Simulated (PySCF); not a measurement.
Gas-phase reaction: H2SiNH + 2 H = H3SiNH2

Computed with PySCF and rigid-rotor harmonic-oscillator thermochemistry at 1 bar. † marks an energy on the PBE0/def2-TZVP geometry and frequencies. MP2 and CCSD(T) freeze the core. Open shells (unrestricted): H (multiplicity 2); the rest are closed-shell singlets. B3LYP is the form with VWN-RPA correlation. H2SiNH, H3SiNH2: computed as isolated molecules; such fragments, hydroxides, amides, oligomers or adducts are transient or little studied in the gas. MP2 isn't extrapolated to the basis-set limit; its ΔH°(298 K) is -605.3 kJ in def2-SVP and -622.1 kJ in def2-TZVPP. CCSD(T) isn't extrapolated to the basis-set limit; its ΔH°(298 K) is -625.5 kJ in def2-SVP and -644.1 kJ in def2-TZVPP. The harmonic model lacks anharmonicity and excited electronic states, which grow with temperature; levels with a mode under 35 cm⁻¹ are left out. Internal rotation in H3SiNH2 is treated as a harmonic vibration of one conformer, which makes the entropy rough. Warning, large T1 diagnostic: H2SiNH (CCSD(T)/def2-SVP†).

ΔH° and ΔS° at 298 K: B3LYP/def2-TZVP† -643 kJ, -211 J/K; CCSD(T)/def2-SVP† -625 kJ, -211 J/K; MP2/def2-SVP† -605 kJ, -211 J/K; PBE/def2-TZVP† -615 kJ, -211 J/K.

Task: With the heat capacities included, give log10 K (1 bar) at 500, 1000, 1600, 1800, 2500 K from B3LYP/def2-TZVP†, CCSD(T)/def2-SVP†, MP2/def2-SVP†, PBE/def2-TZVP†.

Result: 
```csv
T (K),B3LYP/def2-TZVP†,CCSD(T)/def2-SVP†,MP2/def2-SVP†,PBE/def2-TZVP†
500,56.1,54.2,52.1,53.1
1000,22.0,21.1,20.0,20.6
1600,9.2,8.6,7.9,8.3
1800,6.8,6.3,5.7,6.0
2500,1.5,1.1,0.7,0.9
```
